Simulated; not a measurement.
## SiNi: one structure

```
SiNi
1.0
    3.51523     0.00000     0.00000
   -1.75762     3.04428     0.00000
    0.00000     0.00000     4.80927
Ni Si
2 2
Direct
  0.00000   0.00000   0.00000
  0.00000   0.00000   0.50000
  0.33333   0.66667   0.25000
  0.66667   0.33333   0.75000
```

Task: Compute the reciprocal basis b1, b2, b3 (a_i·b_j = 2π δ_ij).

Result: rows in 1/Å:
```
1.7874  1.0320  0.0000
0.0000  2.0639  0.0000
0.0000  0.0000  1.3065
```

Zone volume 4.820 Å⁻³.

Task: Reduce the Γ-centred 12×12×6 Monkhorst–Pack mesh by symmetry and time reversal: how many points are left?

Result: 76 of 864.

Task: Give a standard band path and its points in this reciprocal basis.

Result: This is not unique; one that fits is the path of Hinuma et al. (seekpath, lattice type hP2): Γ–M, M–K, K–Γ, Γ–A, A–L, L–H, H–A, L–M, H–K.

```
point      k1      k2      k3
-----  ------  ------  ------
Γ      0.0000  0.0000  0.0000
M      0.5000  0.0000  0.0000
K      0.3333  0.3333  0.0000
A      0.0000  0.0000  0.5000
L      0.5000  0.0000  0.5000
H      0.3333  0.3333  0.5000
```

The structure was relaxed: PBE, not spin-polarised, no dispersion term. The cell is a decorated prototype, which may or may not be a known phase. Analysis: spglib and pymatgen, 0.01 Å.
